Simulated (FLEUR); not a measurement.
## How all numerical settings together moves the magnetism of 1 ML Fe on Cu(111), fcc site, 1 substrate layers

Two starts of 1 ML Fe on Cu(111), fcc site, 1 substrate layers are run at each rung of all numerical settings together. Which rung is enough?

Main program and level: FLEUR MaX-R8.1; PBE; all-electron FLAPW film, Dirac cores, scalar-relativistic bands.

Report form: the programs' logs are mostly left out.

## (1) Set-up

The cell holds 2 atoms: 1 Cu and 1 Fe. Its edges and angles: a = 2.556 Å, b = 2.556 Å, c = 16.065 Å, α = 90.0°, β = 90.0°, γ = 120.0°. Pseudomorphic film on a typed substrate lattice, hard-sphere layer spacings, unrelaxed. Vacuum lies along c.

## (2) Rung 1 (Kmax 2.34 1/bohr, mesh 6×6×1), start ferro +

Kmax, the angular cutoffs and the mesh rise along the ladder, not all at every rung.

inpgen writes inp.xml from crystal.txt; cutoffs, mixing, functional, smearing and local orbitals are then set in the file. The k list default-1 (kpts.xml, not shown) is a Γ-centred 6×6×1 mesh; where the ranks do not divide the number of points, some are split in two of half the weight.

Input file inp.xml:

```
<?xml version="1.0" encoding="UTF-8" standalone="no"?>
<fleurInput fleurInputVersion="0.39">
   <comment>
      FeCu
   </comment>
   <calculationSetup>
      <cutoffs Kmax="2.34" Gmax="7.0" GmaxXC="7.0" numbands="0"/>
      <scfLoop itmax="120" minDistance="0.00002" maxIterBroyd="15" imix="Anderson" alpha="0.03" precondParam="0.0" spinf="2.0" sdNocoIR="T"/>
      <coreElectrons ctail="T" frcor="F" kcrel="0" coretail_lmax="0"/>
      <xcFunctional name="pbe" relativisticCorrections="F"/>
      <magnetism jspins="2"/>
      <soc l_soc="F" theta="0.0" phi="0.0" spav="F"/>
      <expertModes spex="0" secvar="F"/>
      <geometryOptimization l_f="F" forcealpha="1.0" forcemix="BFGS" epsdisp="0.00001" epsforce="0.00001"/>
      <ldaU l_linMix="F" mixParam="0.05" spinf="1.0"/>
   </calculationSetup>
   <cell>
      <bzIntegration valenceElectrons="27.0" mode="hist" fermiSmearingEnergy="0.00183747">
         <kPointListSelection listName="default-1"/>
         <xi:include xmlns:xi="http://www.w3.org/2001/XInclude" href="kpts.xml"> </xi:include>
      </bzIntegration>
      <xi:include xmlns:xi="http://www.w3.org/2001/XInclude" href="sym.xml"> </xi:include>
      <filmLattice scale="1.0" dVac="9.26" dTilda="11.76">
         <bravaisMatrixFilm>
            <row-1>    4.8305005380205230     0.0000005592455493</row-1>
            <row-2>   -2.4152507533376184     4.1833358992959262</row-2>
         </bravaisMatrixFilm>
         <vacuumEnergyParameters vacuum="1" spinUp="-.25" spinDown="-.25"/>
         <vacuumEnergyParameters vacuum="2" spinUp="-.25" spinDown="-.25"/>
      </filmLattice>
   </cell>
   <atomSpecies>
      <species name="Copper (Cu)" element="Cu" atomicNumber="29">
         <mtSphere radius="2.28" gridPoints="753" logIncrement="0.016"/>
         <atomicCutoffs lmax="6" lnonsphr="4"/>
         <electronConfig flipSpins="F">
            <coreConfig>(1s1/2) (2s1/2) (2p1/2) (2p3/2) (3s1/2) (3p1/2) (3p3/2)</coreConfig>
            <valenceConfig>(4s1/2) (3d3/2) (3d5/2)</valenceConfig>
            <stateOccupation state="(4s1/2)" spinUp="0.500000" spinDown="0.500000"/>
         </electronConfig>
         <energyParameters s="4" p="4" d="3" f="4"/>
      </species>
      <species name="Iron (Fe) 2.801" element="Fe" atomicNumber="26">
         <mtSphere radius="2.28" gridPoints="753" logIncrement="0.016"/>
         <atomicCutoffs lmax="6" lnonsphr="4"/>
         <electronConfig flipSpins="F">
            <coreConfig>(1s1/2) (2s1/2) (2p1/2) (2p3/2)</coreConfig>
            <valenceConfig>(3s1/2) (3p1/2) (3p3/2) (4s1/2) (3d3/2) (3d5/2)</valenceConfig>
            <stateOccupation state="(3d3/2)" spinUp="1.4005" spinDown="0.9995"/>
            <stateOccupation state="(3d5/2)" spinUp="3.0" spinDown="0.6"/>
         </electronConfig>
         <energyParameters s="4" p="4" d="3" f="4"/>
         <lo type="SCLO" l="0" n="3" eDeriv="0"/>
         <lo type="SCLO" l="1" n="3" eDeriv="0"/>
      </species>
   </atomSpecies>
   <atomGroups>
      <atomGroup species="Copper (Cu)">
         <filmPos label="                   1">.0000000000 .0000000000 -1.9510670396</filmPos>
         <force calculate="T" relaxXYZ="TTT"/>
      </atomGroup>
      <atomGroup species="Iron (Fe) 2.801">
         <filmPos label="                   2">-1.000/3.000 1.000/3.000 1.9510670396</filmPos>
         <force calculate="T" relaxXYZ="TTT"/>
      </atomGroup>
   </atomGroups>
   <output dos="F" band="F" slice="F">
      <bandDOS minEnergy="-.5*Htr" maxEnergy="0.5*Htr" sigma="0.015" storeEVData="T"/>
      <plotting iplot="0" polar="F">
         <plot TwoD="T" vec1="  1.0  0.0  0.0" vec2="  0.0  1.0  0.0" vec3="  0.0  0.0  1.0" zero="  0.0  0.0 -0.5" file="plot"/>
      </plotting>
      <moessbauerParams electricFieldGradient="F" isomerShift="F" coreHyperfine="F" valenceHyperfine="F"/>
   </output>
</fleurInput>
```

Input file crystal.txt:

```
FeCu
&input film=T cartesian=F /
2.55619080201  0.00000029594  0.00000000000
-1.27809565730  2.21372602349  0.00000000000
0.00000000000  0.00000000000  1.00000000000
1.8897261246
1.0 1.0 1.0

2
29 0.00000000000  0.00000000000  -1.95106703958
26 0.66666666667  0.33333333333  1.95106703958 : 2.801

&kpt div1=6 div2=6 div3=1 gamma=T /
```

On the command line:

```console
$ OMP_NUM_THREADS=1 inpgen -f crystal.txt > inpgen.log  # inp.xml is then edited as shown
$ OMP_NUM_THREADS=4 fleur_MPI > fleur.log
```

The job ended after 23 s (1 MPI rank of Intel Xeon Platinum 8488C (Sapphire Rapids), shared host; peak memory 0.08 GiB).

This step gave:

```
free energy                                                       : -79650.8778 eV
program's band gap on this mesh (in a metal only a level spacing) : 0.01356 eV
magnetization                                                     : 2.439 μB
final state                                                       : ferromagnetic
largest moment                                                    : 2.264 μB
```

After 42 cycles the largest moment stands at 2.26 μB.

## (3) Rung 1 (Kmax 2.34 1/bohr, mesh 6×3×1), start antiferro q=(0,1/2,0) +-

The second start gives the energy difference between the two end states, the quantity that is followed up the ladder. Its q is in fractions of the primitive cell's reciprocal vectors.

The k list default-1 (kpts.xml, not shown) is a Γ-centred 6×3×1 mesh.

inp.xml, as its differences from that of step 2:

```diff
@@ -17,3 +17,3 @@
    <cell>
-      <bzIntegration valenceElectrons="27.0" mode="hist" fermiSmearingEnergy="0.00183747">
+      <bzIntegration valenceElectrons="54.0" mode="hist" fermiSmearingEnergy="0.00183747">
          <kPointListSelection listName="default-1"/>
@@ -24,4 +24,4 @@
          <bravaisMatrixFilm>
-            <row-1>    4.8305005380205230     0.0000005592455493</row-1>
-            <row-2>   -2.4152507533376184     4.1833358992959262</row-2>
+            <row-1>    4.8305009121673983     0.0000006099657985</row-1>
+            <row-2>   -4.8305019686565833     8.3666710998467195</row-2>
          </bravaisMatrixFilm>
@@ -55,2 +55,15 @@
       </species>
+      <species name="Iron (Fe) -2.801" element="Fe" atomicNumber="26">
+         <mtSphere radius="2.28" gridPoints="753" logIncrement="0.016"/>
+         <atomicCutoffs lmax="6" lnonsphr="4"/>
+         <electronConfig flipSpins="F">
+            <coreConfig>(1s1/2) (2s1/2) (2p1/2) (2p3/2)</coreConfig>
+            <valenceConfig>(3s1/2) (3p1/2) (3p3/2) (4s1/2) (3d3/2) (3d5/2)</valenceConfig>
+            <stateOccupation state="(3d3/2)" spinUp="0.9995" spinDown="1.4005"/>
+            <stateOccupation state="(3d5/2)" spinUp="0.6" spinDown="3.0"/>
+         </electronConfig>
+         <energyParameters s="4" p="4" d="3" f="4"/>
+         <lo type="SCLO" l="0" n="3" eDeriv="0"/>
+         <lo type="SCLO" l="1" n="3" eDeriv="0"/>
+      </species>
    </atomSpecies>
@@ -61,4 +74,12 @@
       </atomGroup>
+      <atomGroup species="Copper (Cu)">
+         <filmPos label="                   2">.0000000000 1.000/2.000 -1.9510670396</filmPos>
+         <force calculate="T" relaxXYZ="TTT"/>
+      </atomGroup>
       <atomGroup species="Iron (Fe) 2.801">
-         <filmPos label="                   2">-1.000/3.000 1.000/3.000 1.9510670396</filmPos>
+         <filmPos label="                   3">-1.000/3.000 1.000/6.000 1.9510670396</filmPos>
+         <force calculate="T" relaxXYZ="TTT"/>
+      </atomGroup>
+      <atomGroup species="Iron (Fe) -2.801">
+         <filmPos label="                   4">-1.000/3.000 -1.000/3.000 1.9510670396</filmPos>
          <force calculate="T" relaxXYZ="TTT"/>
```

Input file crystal.txt:

```
FeCu
&input film=T cartesian=F /
2.55619100000  0.00000032278  0.00000000000
-2.55619155907  4.42745167722  0.00000000000
0.00000000000  0.00000000000  1.00000000000
1.8897261246
1.0 1.0 1.0

4
29 0.00000000000  0.00000000000  -1.95106703958
29 0.00000000000  0.50000000000  -1.95106703958
26 0.66666650000  0.16666650000  1.95106703958 : 2.801
26 0.66666650000  0.66666650000  1.95106703958 : -2.801

&kpt div1=6 div2=3 div3=1 gamma=T /
```

On the command line:

```console
$ OMP_NUM_THREADS=1 inpgen -f crystal.txt > inpgen.log  # inp.xml is then edited as shown
$ OMP_NUM_THREADS=1 mpirun -n 4 fleur_MPI > fleur.log
```

Elapsed: 48 s, on 4 MPI ranks; peak memory 0.65 GiB.

Spin moment in the muffin-tin sphere by atom:

```csv
atom,spin moment in the muffin-tin sphere (μB)
Cu1,-0.01
Cu2,0.01
Fe3,2.33
Fe4,-2.33
```

This step gave:

```yaml
free_energy: -159301.8680 eV
program_s_band_gap_on_this_mesh_in_a_metal_only_a_level_spacing: 2.15e-5 eV
magnetization: 0 μB
final_state: antiferromagnetic
```

This start lies -56.2 meV a seeded atom from the first; its largest moment is 2.33 μB.

## (4) Rung 2 (Kmax 2.88 1/bohr, mesh 8×8×1), start ferro +

The k list default-1 (kpts.xml, not shown) is a Γ-centred 8×8×1 mesh.

inp.xml, as its differences from that of step 3:

```diff
@@ -6,3 +6,3 @@
    <calculationSetup>
-      <cutoffs Kmax="2.34" Gmax="7.0" GmaxXC="7.0" numbands="0"/>
+      <cutoffs Kmax="2.88" Gmax="8.6" GmaxXC="8.6" numbands="0"/>
       <scfLoop itmax="120" minDistance="0.00002" maxIterBroyd="15" imix="Anderson" alpha="0.03" precondParam="0.0" spinf="2.0" sdNocoIR="T"/>
@@ -17,3 +17,3 @@
    <cell>
-      <bzIntegration valenceElectrons="54.0" mode="hist" fermiSmearingEnergy="0.00183747">
+      <bzIntegration valenceElectrons="27.0" mode="hist" fermiSmearingEnergy="0.00183747">
          <kPointListSelection listName="default-1"/>
@@ -24,4 +24,4 @@
          <bravaisMatrixFilm>
-            <row-1>    4.8305009121673983     0.0000006099657985</row-1>
-            <row-2>   -4.8305019686565833     8.3666710998467195</row-2>
+            <row-1>    4.8305005380205230     0.0000005592455493</row-1>
+            <row-2>   -2.4152507533376184     4.1833358992959262</row-2>
          </bravaisMatrixFilm>
@@ -34,3 +34,3 @@
          <mtSphere radius="2.28" gridPoints="753" logIncrement="0.016"/>
-         <atomicCutoffs lmax="6" lnonsphr="4"/>
+         <atomicCutoffs lmax="6" lnonsphr="6"/>
          <electronConfig flipSpins="F">
@@ -44,3 +44,3 @@
          <mtSphere radius="2.28" gridPoints="753" logIncrement="0.016"/>
-         <atomicCutoffs lmax="6" lnonsphr="4"/>
+         <atomicCutoffs lmax="6" lnonsphr="6"/>
          <electronConfig flipSpins="F">
@@ -50,15 +50,2 @@
             <stateOccupation state="(3d5/2)" spinUp="3.0" spinDown="0.6"/>
-         </electronConfig>
-         <energyParameters s="4" p="4" d="3" f="4"/>
-         <lo type="SCLO" l="0" n="3" eDeriv="0"/>
-         <lo type="SCLO" l="1" n="3" eDeriv="0"/>
-      </species>
-      <species name="Iron (Fe) -2.801" element="Fe" atomicNumber="26">
-         <mtSphere radius="2.28" gridPoints="753" logIncrement="0.016"/>
-         <atomicCutoffs lmax="6" lnonsphr="4"/>
-         <electronConfig flipSpins="F">
-            <coreConfig>(1s1/2) (2s1/2) (2p1/2) (2p3/2)</coreConfig>
-            <valenceConfig>(3s1/2) (3p1/2) (3p3/2) (4s1/2) (3d3/2) (3d5/2)</valenceConfig>
-            <stateOccupation state="(3d3/2)" spinUp="0.9995" spinDown="1.4005"/>
-            <stateOccupation state="(3d5/2)" spinUp="0.6" spinDown="3.0"/>
          </electronConfig>
@@ -74,12 +61,4 @@
       </atomGroup>
-      <atomGroup species="Copper (Cu)">
-         <filmPos label="                   2">.0000000000 1.000/2.000 -1.9510670396</filmPos>
-         <force calculate="T" relaxXYZ="TTT"/>
-      </atomGroup>
       <atomGroup species="Iron (Fe) 2.801">
-         <filmPos label="                   3">-1.000/3.000 1.000/6.000 1.9510670396</filmPos>
-         <force calculate="T" relaxXYZ="TTT"/>
-      </atomGroup>
-      <atomGroup species="Iron (Fe) -2.801">
-         <filmPos label="                   4">-1.000/3.000 -1.000/3.000 1.9510670396</filmPos>
+         <filmPos label="                   2">-1.000/3.000 1.000/3.000 1.9510670396</filmPos>
          <force calculate="T" relaxXYZ="TTT"/>
```

Input file crystal.txt:

```
FeCu
&input film=T cartesian=F /
2.55619080201  0.00000029594  0.00000000000
-1.27809565730  2.21372602349  0.00000000000
0.00000000000  0.00000000000  1.00000000000
1.8897261246
1.0 1.0 1.0

2
29 0.00000000000  0.00000000000  -1.95106703958
26 0.66666666667  0.33333333333  1.95106703958 : 2.801

&kpt div1=8 div2=8 div3=1 gamma=T /
```

It took 18 s on 4 MPI ranks; peak memory 0.25 GiB.

Numbers from this step:

```yaml
free_energy: -79666.6987 eV
program_s_band_gap_on_this_mesh_in_a_metal_only_a_level_spacing: 0.02217 eV
magnetization: 2.751 μB
final_state: ferromagnetic
largest_moment: 2.668 μB
```

The largest moment moves by +0.40 μB from rung 1, at 2.0 times its CPU time.

## (5) Rung 2 (Kmax 2.88 1/bohr, mesh 8×4×1), start antiferro q=(0,1/2,0) +-

The k list default-1 (kpts.xml, not shown) is a Γ-centred 8×4×1 mesh.

inp.xml, as its differences from that of step 4:

```diff
@@ -17,3 +17,3 @@
    <cell>
-      <bzIntegration valenceElectrons="27.0" mode="hist" fermiSmearingEnergy="0.00183747">
+      <bzIntegration valenceElectrons="54.0" mode="hist" fermiSmearingEnergy="0.00183747">
          <kPointListSelection listName="default-1"/>
@@ -24,4 +24,4 @@
          <bravaisMatrixFilm>
-            <row-1>    4.8305005380205230     0.0000005592455493</row-1>
-            <row-2>   -2.4152507533376184     4.1833358992959262</row-2>
+            <row-1>    4.8305009121673983     0.0000006099657985</row-1>
+            <row-2>   -4.8305019686565833     8.3666710998467195</row-2>
          </bravaisMatrixFilm>
@@ -55,2 +55,15 @@
       </species>
+      <species name="Iron (Fe) -2.801" element="Fe" atomicNumber="26">
+         <mtSphere radius="2.28" gridPoints="753" logIncrement="0.016"/>
+         <atomicCutoffs lmax="6" lnonsphr="6"/>
+         <electronConfig flipSpins="F">
+            <coreConfig>(1s1/2) (2s1/2) (2p1/2) (2p3/2)</coreConfig>
+            <valenceConfig>(3s1/2) (3p1/2) (3p3/2) (4s1/2) (3d3/2) (3d5/2)</valenceConfig>
+            <stateOccupation state="(3d3/2)" spinUp="0.9995" spinDown="1.4005"/>
+            <stateOccupation state="(3d5/2)" spinUp="0.6" spinDown="3.0"/>
+         </electronConfig>
+         <energyParameters s="4" p="4" d="3" f="4"/>
+         <lo type="SCLO" l="0" n="3" eDeriv="0"/>
+         <lo type="SCLO" l="1" n="3" eDeriv="0"/>
+      </species>
    </atomSpecies>
@@ -61,4 +74,12 @@
       </atomGroup>
+      <atomGroup species="Copper (Cu)">
+         <filmPos label="                   2">.0000000000 1.000/2.000 -1.9510670396</filmPos>
+         <force calculate="T" relaxXYZ="TTT"/>
+      </atomGroup>
       <atomGroup species="Iron (Fe) 2.801">
-         <filmPos label="                   2">-1.000/3.000 1.000/3.000 1.9510670396</filmPos>
+         <filmPos label="                   3">-1.000/3.000 1.000/6.000 1.9510670396</filmPos>
+         <force calculate="T" relaxXYZ="TTT"/>
+      </atomGroup>
+      <atomGroup species="Iron (Fe) -2.801">
+         <filmPos label="                   4">-1.000/3.000 -1.000/3.000 1.9510670396</filmPos>
          <force calculate="T" relaxXYZ="TTT"/>
```

Input file crystal.txt:

```
FeCu
&input film=T cartesian=F /
2.55619100000  0.00000032278  0.00000000000
-2.55619155907  4.42745167722  0.00000000000
0.00000000000  0.00000000000  1.00000000000
1.8897261246
1.0 1.0 1.0

4
29 0.00000000000  0.00000000000  -1.95106703958
29 0.00000000000  0.50000000000  -1.95106703958
26 0.66666650000  0.16666650000  1.95106703958 : 2.801
26 0.66666650000  0.66666650000  1.95106703958 : -2.801

&kpt div1=8 div2=4 div3=1 gamma=T /
```

The job ended after 70 s (4 MPI ranks; peak memory 0.73 GiB; 4.6 min of CPU time).

Read from the output:

```
free energy                                                       : -159333.0933 eV
program's band gap on this mesh (in a metal only a level spacing) : 0.01102 eV
magnetization                                                     : 0 μB
final state                                                       : antiferromagnetic
largest moment                                                    : 2.504 μB
```

This start lies +152.1 meV a seeded atom from the first, a change of +208.3 meV since rung 1; its largest moment is 2.50 μB.

## (6) Rung 3 (Kmax 3.6 1/bohr, mesh 12×12×1), start ferro +

The k list default-1 (kpts.xml, not shown) is a Γ-centred 12×12×1 mesh.

inp.xml, as its differences from that of step 5:

```diff
@@ -6,3 +6,3 @@
    <calculationSetup>
-      <cutoffs Kmax="2.88" Gmax="8.6" GmaxXC="8.6" numbands="0"/>
+      <cutoffs Kmax="3.6" Gmax="10.8" GmaxXC="10.8" numbands="0"/>
       <scfLoop itmax="120" minDistance="0.00002" maxIterBroyd="15" imix="Anderson" alpha="0.03" precondParam="0.0" spinf="2.0" sdNocoIR="T"/>
@@ -17,3 +17,3 @@
    <cell>
-      <bzIntegration valenceElectrons="54.0" mode="hist" fermiSmearingEnergy="0.00183747">
+      <bzIntegration valenceElectrons="27.0" mode="hist" fermiSmearingEnergy="0.00183747">
          <kPointListSelection listName="default-1"/>
@@ -24,4 +24,4 @@
          <bravaisMatrixFilm>
-            <row-1>    4.8305009121673983     0.0000006099657985</row-1>
-            <row-2>   -4.8305019686565833     8.3666710998467195</row-2>
+            <row-1>    4.8305005380205230     0.0000005592455493</row-1>
+            <row-2>   -2.4152507533376184     4.1833358992959262</row-2>
          </bravaisMatrixFilm>
@@ -34,3 +34,3 @@
          <mtSphere radius="2.28" gridPoints="753" logIncrement="0.016"/>
-         <atomicCutoffs lmax="6" lnonsphr="6"/>
+         <atomicCutoffs lmax="8" lnonsphr="6"/>
          <electronConfig flipSpins="F">
@@ -44,3 +44,3 @@
          <mtSphere radius="2.28" gridPoints="753" logIncrement="0.016"/>
-         <atomicCutoffs lmax="6" lnonsphr="6"/>
+         <atomicCutoffs lmax="8" lnonsphr="6"/>
          <electronConfig flipSpins="F">
@@ -50,15 +50,2 @@
             <stateOccupation state="(3d5/2)" spinUp="3.0" spinDown="0.6"/>
-         </electronConfig>
-         <energyParameters s="4" p="4" d="3" f="4"/>
-         <lo type="SCLO" l="0" n="3" eDeriv="0"/>
-         <lo type="SCLO" l="1" n="3" eDeriv="0"/>
-      </species>
-      <species name="Iron (Fe) -2.801" element="Fe" atomicNumber="26">
-         <mtSphere radius="2.28" gridPoints="753" logIncrement="0.016"/>
-         <atomicCutoffs lmax="6" lnonsphr="6"/>
-         <electronConfig flipSpins="F">
-            <coreConfig>(1s1/2) (2s1/2) (2p1/2) (2p3/2)</coreConfig>
-            <valenceConfig>(3s1/2) (3p1/2) (3p3/2) (4s1/2) (3d3/2) (3d5/2)</valenceConfig>
-            <stateOccupation state="(3d3/2)" spinUp="0.9995" spinDown="1.4005"/>
-            <stateOccupation state="(3d5/2)" spinUp="0.6" spinDown="3.0"/>
          </electronConfig>
@@ -74,12 +61,4 @@
       </atomGroup>
-      <atomGroup species="Copper (Cu)">
-         <filmPos label="                   2">.0000000000 1.000/2.000 -1.9510670396</filmPos>
-         <force calculate="T" relaxXYZ="TTT"/>
-      </atomGroup>
       <atomGroup species="Iron (Fe) 2.801">
-         <filmPos label="                   3">-1.000/3.000 1.000/6.000 1.9510670396</filmPos>
-         <force calculate="T" relaxXYZ="TTT"/>
-      </atomGroup>
-      <atomGroup species="Iron (Fe) -2.801">
-         <filmPos label="                   4">-1.000/3.000 -1.000/3.000 1.9510670396</filmPos>
+         <filmPos label="                   2">-1.000/3.000 1.000/3.000 1.9510670396</filmPos>
          <force calculate="T" relaxXYZ="TTT"/>
```

Input file crystal.txt:

```
FeCu
&input film=T cartesian=F /
2.55619080201  0.00000029594  0.00000000000
-1.27809565730  2.21372602349  0.00000000000
0.00000000000  0.00000000000  1.00000000000
1.8897261246
1.0 1.0 1.0

2
29 0.00000000000  0.00000000000  -1.95106703958
26 0.66666666667  0.33333333333  1.95106703958 : 2.801

&kpt div1=12 div2=12 div3=1 gamma=T /
```

The job ended after 30 s (4 MPI ranks; peak memory 0.3 GiB; 2 min of CPU time).

Read from the output:

```yaml
free_energy: -79669.0462 eV
program_s_band_gap_on_this_mesh_in_a_metal_only_a_level_spacing: 0.04228 eV
magnetization: 2.782 μB
final_state: ferromagnetic
largest_moment: 2.727 μB
```

The largest moment moves by +0.06 μB from rung 2, at 1.6 times its CPU time.

(Part 1 of 2 ends here.)

[Logs and program files are shortened in this print: banners, set-up blocks, solver, clock and traceback lines can be left out without a mark of their own.]

[Logs are printed without paths, hosts, clocks, repeated set-up lines and the standing remarks that a program may print on its own settings, such as how far it seeks lower states.]

[Hosts, paths, dates, database ids (printed as entryN), source tags and the programs' standing remarks are cut or masked in the printed files.]

[Where a cell is said to come from a database of computed structures, the database is the Materials Project.]
